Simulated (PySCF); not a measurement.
Computed shifts of a molecule C5H7N, B3LYP/pcSseg-1 (PySCF), GIAO, gas phase, equivalent atoms averaged, in ppm (number of nuclei): ¹³C: 170.3 (1), 121.4 (1), 108.1 (1), 33.0 (1), 18.0 (1). ¹⁵N: 333.8 (1). ¹H: 6.71 (1), 5.42 (1), 3.09 (1), 2.41 (1), 1.44 (3). References: ¹³C against TMS (σ = 181.3 ppm); ¹⁵N against NH3 (σ = 265.5 ppm); ¹H against TMS (σ = 31.68 ppm), references at their B3LYP-D3(BJ)/def2-TZVP geometries, non-relativistic. Geometry: B3LYP-D3(BJ)/def2-SVP. One conformer was computed; it need not be the lowest.

Task: Identify the compound among the candidates.
(A) C=C=C/N=C\C
(B) CC1(C#N)CC1
(C) CC/C=C\C#N
(D) C#CC(=C)CN

Result: C, CC/C=C\C#N
